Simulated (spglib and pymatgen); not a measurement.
K₂Se₅ in P2₁2₁2₁

Space group P2₁2₁2₁ (No. 19); a = 6.757 Å, b = 7.016 Å, c = 17.987 Å, α = β = γ = 90.00°

```csv
atom,site,symmetry,x,y,z
K,4a,1,0.3730,0.4140,0.4938
K,4a,1,0.0857,0.7611,0.3375
Se,4a,1,0.5337,0.1273,0.2948
Se,4a,1,0.2394,0.1351,0.6505
Se,4a,1,0.0697,0.2588,0.3379
Se,4a,1,0.4277,0.3584,0.1263
Se,4a,1,0.6031,0.4205,0.0167
```

Q: List all atoms of the conventional cell.

A: 28 atoms, in fractional coordinates:

| atom | x | y | z |
|---|---|---|---|
| K | 0.1270 | 0.5860 | 0.9938 |
| K | 0.3730 | 0.4140 | 0.4938 |
| K | 0.6270 | 0.9140 | 0.0062 |
| K | 0.8730 | 0.0860 | 0.5062 |
| K | 0.0857 | 0.7611 | 0.3375 |
| K | 0.4143 | 0.2389 | 0.8375 |
| K | 0.5857 | 0.7389 | 0.6625 |
| K | 0.9143 | 0.2611 | 0.1625 |
| Se | 0.0337 | 0.3727 | 0.7052 |
| Se | 0.4663 | 0.6273 | 0.2052 |
| Se | 0.5337 | 0.1273 | 0.2948 |
| Se | 0.9663 | 0.8727 | 0.7948 |
| Se | 0.2394 | 0.1351 | 0.6505 |
| Se | 0.2606 | 0.8649 | 0.1505 |
| Se | 0.7394 | 0.3649 | 0.3495 |
| Se | 0.7606 | 0.6351 | 0.8495 |
| Se | 0.0697 | 0.2588 | 0.3379 |
| Se | 0.4303 | 0.7412 | 0.8379 |
| Se | 0.5697 | 0.2412 | 0.6621 |
| Se | 0.9303 | 0.7588 | 0.1621 |
| Se | 0.0723 | 0.6416 | 0.6263 |
| Se | 0.4277 | 0.3584 | 0.1263 |
| Se | 0.5723 | 0.8584 | 0.3737 |
| Se | 0.9277 | 0.1416 | 0.8737 |
| Se | 0.1031 | 0.0795 | 0.9833 |
| Se | 0.3969 | 0.9205 | 0.4833 |
| Se | 0.6031 | 0.4205 | 0.0167 |
| Se | 0.8969 | 0.5795 | 0.5167 |

Structure: Materials Project mp-18609, relaxed with DFT. Analysis: spglib and pymatgen, 0.01 Å.
